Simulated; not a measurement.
Excitons in LiTaO3 (R3c).

```yaml
crystal:
  lattice:
    - [2.57700, 1.48783, 4.59433]
    - [-2.57700, 1.48783, 4.59433]
    - [0.00000, -2.97566, 4.59433]
  atoms:
    - { symbol: Li, position: [0.28080, 0.28080, 0.28080] }
    - { symbol: Li, position: [0.78080, 0.78080, 0.78080] }
    - { symbol: Ta, position: [0.00090, 0.00090, 0.00090] }
    - { symbol: Ta, position: [0.50090, 0.50090, 0.50090] }
    - { symbol: O, position: [0.11927, 0.36370, 0.72643] }
    - { symbol: O, position: [0.72643, 0.11927, 0.36370] }
    - { symbol: O, position: [0.36370, 0.72643, 0.11927] }
    - { symbol: O, position: [0.22643, 0.86370, 0.61927] }
    - { symbol: O, position: [0.86370, 0.61927, 0.22643] }
    - { symbol: O, position: [0.61927, 0.22643, 0.86370] }
```

The cell and positions come from the Crystallography Open Database and are kept as given unless a step says otherwise. Spin-orbit coupling is left out unless a run names it.

A Bethe-Salpeter run (PBE orbitals; 10×10×10 mesh, bands v4 to c3, scissors 1.503 eV, screening to 110 eV, broadening 0.05 eV) has a direct gap of 5.44 eV among its transition levels and RPA ε∞ of 4.72 and 4.79.

Q: Predict the lowest singlet and triplet excitons.

The lowest singlet lies at 4.925 eV, 0.520 eV below the direct gap of 5.445 eV; it is weak (under 2 % of the strongest listed), and the first strong state is at 5.081 eV. Averaged over the axes and within the window, the tallest peak of ε₂ lies at 6.2 eV without the electron-hole interaction and at 5.5 eV with it (not always the same feature), and its height goes from 6.6 to 7.9; the share of the area under ε₂ that lies below the direct gap goes from 2 % (broadening alone) to 26 %. One cell of this mesh carries a screened Coulomb term of about 0.18 eV (Madelung constant of a cube times e² over ε∞ and the supercell's size, a rough estimate for this lattice), and the binding is 2.9 times that, so the term does not set it; only a second mesh can show it settled.

Limits: static screening, a rigid shift from a G0W0 run not at the basis limit; no spin-orbit coupling.

Cost of the run (G0W0 and BSE, PBE, LiTaO3, 10 atoms, k-mesh 10×10×10, cutoff 420 eV, 72 empty bands, screening cutoff 110 eV, plasmon pole): 11 min of wall time on 1 × NVIDIA H100 80GB HBM3 (shared by up to 6 runs) with 3 threads of AMD EPYC 7R13 (Zen 3), shared host.

[Paths, hosts, dates, memory and timing lines, banners, echoed tables and standing remarks are left out of the program output.]

[Logs are printed without paths, hosts, clocks, repeated set-up lines and the standing remarks that a program may print on its own settings, such as how far it seeks lower states.]

[Runs of the session that timed out or met a known fault of the program may be left out.]

[Cells called generated may have been cut or substituted from an entry of the Crystallography Open Database or the Materials Project.]

[Hosts, paths, dates, database ids (printed as entryN), source tags and the programs' standing remarks are cut or masked in the printed files.]
